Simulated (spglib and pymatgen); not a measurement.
Consider the following.

```xyz
32
Lattice="17.0402 0.0000 0.0000 0.0000 7.3461 0.0000 0.0000 0.0000 7.1604" Properties=species:S:1:pos:R:3 pbc="T T T"
Rb     4.2600     3.6730     0.0451
Rb    12.7801     3.6730     7.1152
Nb     6.1583     0.0000     2.7345
Nb    10.8819     0.0000     4.4258
Nb     2.3618     0.0000     2.7345
Nb    14.6784     0.0000     4.4258
Nb     8.5201     1.5192     3.5802
Nb     8.5201     5.8269     3.5802
Nb     0.0000     5.8269     3.5802
Nb     0.0000     1.5192     3.5802
Br     7.0410     0.0000     5.1583
Br     9.9992     0.0000     2.0020
Br     1.4791     0.0000     5.1583
Br    15.5611     0.0000     2.0020
Br     7.1807     5.4758     1.3068
Br     9.8595     1.8703     5.8536
Br     1.3394     1.8703     1.3068
Br    15.7008     5.4758     5.8536
Br    15.7008     1.8703     5.8536
Br     1.3394     5.4758     1.3068
Br     9.8595     5.4758     5.8536
Br     7.1807     1.8703     1.3068
Br     9.9634     3.6730     2.5985
Br     7.0768     3.6730     4.5619
Br    15.5969     3.6730     2.5985
Br     1.4433     3.6730     4.5619
Br     4.2600     0.0000     0.6545
Br    12.7801     0.0000     6.5059
Br     4.2600     1.7359     3.6904
Br    12.7801     5.6102     3.4699
Br     4.2600     5.6102     3.6904
Br    12.7801     1.7359     3.4699
```

Problem. Determine the space group and list the independent atoms.

Solution. Orthorhombic, point group mmm, Pearson symbol oP32; the primitive cell holds 32 atoms. Sites, in one of the equivalent choices of origin:

Space group Pmma (No. 51); a = 17.0402 Å, b = 7.3461 Å, c = 7.1604 Å, α = β = γ = 90.00°

| atom | site | symmetry | x | y | z |
|---|---|---|---|---|---|
| Rb | 2f | mm2 | 0.2500 | 0.5000 | 0.0063 |
| Nb | 4i | .m. | 0.1386 | 0.0000 | 0.3819 |
| Nb | 4h | .2. | 0.5000 | 0.2068 | 0.5000 |
| Br | 4i | .m. | 0.0868 | 0.0000 | 0.7204 |
| Br | 8l | 1 | 0.0786 | 0.2546 | 0.1825 |
| Br | 4j | .m. | 0.0847 | 0.5000 | 0.6371 |
| Br | 2e | mm2 | 0.2500 | 0.0000 | 0.0914 |
| Br | 4k | m.. | 0.2500 | 0.2363 | 0.5154 |

Structure: Materials Project mp-1201070, relaxed with DFT. (spglib and pymatgen; tolerance 0.01 Å.)
